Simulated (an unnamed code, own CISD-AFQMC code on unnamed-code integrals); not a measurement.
CH2O, SMILES `[CH]O` (lower singlet; H–C–O–H torsion 0°) (charge 0, multiplicity 1). This singlet lies 0.95 eV below the relaxed triplet at the level composite: frozen-core CCSD(T) with HF/cc-pVQZ and the correlation energy extrapolated as X^-3 from cc-pVTZ and cc-pVQZ, plus phaseless AFQMC minus CCSD(T) in cc-pVTZ // PBE0-D3(BJ)/def2-TZVP (unnamed code).

Z-matrix (Å, degrees):
```
O
H 1 0.9746
C 1 1.2987 2 115.85
H 3 1.1224 1 107.31 2 0.00
```
Charge 0, spin multiplicity 1.

Frozen-core correlation energies in cc-pVTZ at a geometry from PBE0-D3(BJ)/def2-TZVP, on an HF energy of -113.82743 Ha (<S^2> = 0.00, restricted and unstable towards unrestricted orbitals). Wave-function levels are from the unnamed code, the walk from an own CISD-AFQMC code on the unnamed code integrals (time step 0.005/Ha, trial state from CCSD amplitudes, largest double 0.07).

```tsv
level	correlation energy (mHa)
MP2	-382.9
CCSD	-400.7
CCSD(T)	-416.4
```

Task: What correlation energy does phaseless AFQMC give, and where does it lie among these levels?

Result: -417.1 ± 0.4 mHa (one standard error). AFQMC minus each level: MP2 -34.2 mHa, CCSD -16.4 mHa, CCSD(T) -0.7 mHa.
